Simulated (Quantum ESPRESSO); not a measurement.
# Habitual settings against a tight run: Zr₃HC₂ (P1, 6 atoms in the cell)

Self-consistent single point.

```xyz
6
Lattice="3.3596 0.0000 0.0000 -1.6798 2.9095 0.0000 0.0000 0.0000 8.0238" Properties=species:S:1:pos:R:3 pbc="T T T"
Zr    -0.0145     0.1108     4.0980
Zr     0.0248     1.8939     1.3797
Zr     1.6654     0.9202     6.5820
H      0.0148    -0.0421    -0.0205
C      0.0222     1.8673     5.5338
C      1.6470     1.0688     2.4866
```

Method of the run: PBEsol, GBRV 1.5 ultrasoft (PBESOL) pseudopotentials (plane waves; Quantum ESPRESSO 7.5).

Base settings: ecutwfc = 40 Ry; ecutrho = 320 Ry; occupations = smearing; smearing = gauss; degauss = 0.0073499 Ry; potentials = {Zr: zr_pbesol_v1.uspp.F.UPF, H: h_pbesol_v1.4.uspp.F.UPF, C: c_pbesol_v1.2.uspp.F.UPF}; K_POINTS = automatic 9 9 3 0 0 0; conv_thr = 1e-10 Ry; mixing_beta = 0.4.

Tight run (finer mesh or higher cutoff; not a proven limit): ecutwfc: 40 Ry → 56 Ry; ecutrho: 320 Ry → 448 Ry; conv_thr: 1e-10 Ry → 7.3e-11 Ry; K_POINTS: automatic 9 9 3 0 0 0 → automatic 13 13 5 0 0 0. It gave Fermi level (on the code's own zero) 14.37 eV; pressure -4.29 GPa; largest force (vector length) 2.042 eV/Å.

Quick runs, as changes from the base:
- A: the base itself
- B: ecutwfc: 40 Ry → 28 Ry; ecutrho: 320 Ry → 224 Ry; K_POINTS: automatic 9 9 3 0 0 0 → automatic 8 8 8 0 0 0
- C: ecutwfc: 40 Ry → 20 Ry; ecutrho: 320 Ry → 160 Ry; K_POINTS: automatic 9 9 3 0 0 0 → automatic 2 2 2 0 0 0
- D: ecutwfc: 40 Ry → 20 Ry; ecutrho: 320 Ry → 160 Ry; smearing: gauss → cold; degauss: 0.0073499 Ry → 0.019992 Ry; pseudopotentials: {Zr: zr_pbesol_v1.uspp.F.UPF, H: h_pbesol_v1.4.uspp.F.UPF, C: c_pbesol_v1.2.uspp.F.UPF} → {Zr: zr_lda_v1.uspp.F.UPF, H: h_lda_v1.4.uspp.F.UPF, C: c_lda_v1.2.uspp.F.UPF}; K_POINTS: automatic 9 9 3 0 0 0 → automatic 4 4 4 0 0 0 [LDA (PZ)]
- E: ecutwfc: 40 Ry → 24 Ry; ecutrho: 320 Ry → 192 Ry; degauss: 0.0073499 Ry → 0.019992 Ry; K_POINTS: automatic 9 9 3 0 0 0 → automatic 3 3 3 0 0 0
- F: ecutwfc: 40 Ry → 24 Ry; ecutrho: 320 Ry → 192 Ry; smearing: gauss → fd; degauss: 0.0073499 Ry → 0.0099958 Ry; conv_thr: 1e-10 Ry → 7.3e-05 Ry; K_POINTS: automatic 9 9 3 0 0 0 → automatic 1 1 1 0 0 0

Energies are extrapolated to zero smearing width, which holds to low order in the width alone (under cold and Methfessel-Paxton smearing the free energy itself is taken).

Dashes: time of C, D, E, F, under 30 s; energy of D, another energy zero; pressure of F, not trusted under this conv_thr with d or f elements.

† marks runs with another functional, U, potentials or spin treatment: their distance from the tight run is not a convergence error alone.

The count of work is k-points × plane waves × bands × iterations; it is no time. Core times come from one kind of shared machine and are given to one figure; runs under 30 s give none.

The starting cell comes from a database of computed structures (which also holds hypothetical and non-ambient phases and stackings), without a prior relaxation at this level. Its atoms were displaced at random from the sites of space group no. 164. In the base run, with a pressure of about -4 GPa the cell is away from its equilibrium volume at this level. In the base run, forces exceed 1 eV/Å.

| run | energy less tight (meV/atom) | pressure less tight (GPa) | largest miss in a force vector (eV/Å) | count of work / tight | core time / tight (rough) |
|---|---|---|---|---|---|
| A | 2.6 | 0.08 | 0.037 | 0.14 | 0.1 |
| B | 6.4 | 0.02 | 0.073 | 0.19 | 0.2 |
| C | -10.1 | -6.85 | 0.646 | 0.0036 | – |
| D† | – | -10.07 | 0.286 | 0.016 | – |
| E | -22.5 | -0.62 | 0.645 | 0.0083 | – |
| F | 604.9 | – | 10.533 | 0.00034 | – |

Among the runs at the tight run's level, the energy misses run from 2.6 to 604.9 meV/atom.
